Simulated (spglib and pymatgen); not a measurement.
# Hg₄OF₆ in P6₃mc

```cif
data_F12Hg8O2
_chemical_formula_sum 'Hg8 O2 F12'
_space_group_name_H-M_alt 'P63mc'
_space_group_IT_number 186
_space_group_name_Hall 'P 6c -2c'
_cell_length_a 7.78809
_cell_length_b 7.78809
_cell_length_c 6.06036
_cell_angle_alpha 90.000
_cell_angle_beta 90.000
_cell_angle_gamma 120.000
loop_
_atom_site_label
_atom_site_type_symbol
_atom_site_symmetry_multiplicity
_atom_site_Wyckoff_symbol
_atom_site_fract_x
_atom_site_fract_y
_atom_site_fract_z
_atom_site_occupancy
Hg1 Hg 6 c 0.36438 0.18219 0.00109 1
Hg2 Hg 2 b 0.66667 0.33333 0.47590 1
O1 O 2 b 0.66667 0.33333 0.12667 1
F1 F 6 c 0.07626 0.53813 0.22584 1
F2 F 6 c 0.25394 0.12697 0.39584 1
```

### Question
What layers does a cut along (110) meet, and what is the surface unit cell?

### Answer
Surface mesh 6.060 Å × 13.489 Å, angle 90.0°, area 81.75 Å². The stacking repeats (up to a lateral shift) every 3.894 Å. Layers (atoms within 0.1 Å grouped), per mesh:

| layer | height (Å) | atoms | gap to next (Å) |
|---|---|---|---|
| 1 | 0.01 | F4 | 0.27 |
| 2 | 0.28 | Hg2 | 0.36 |
| 3 | 0.65 | Hg2 | 0.27 |
| 4 | 0.92 | F4 | 1.49 |
| 5 | 2.41 | Hg4 O2 F4 | 1.49 |

Structure: Materials Project mp-31132, relaxed with DFT. By spglib and pymatgen, symprec 0.01 Å.
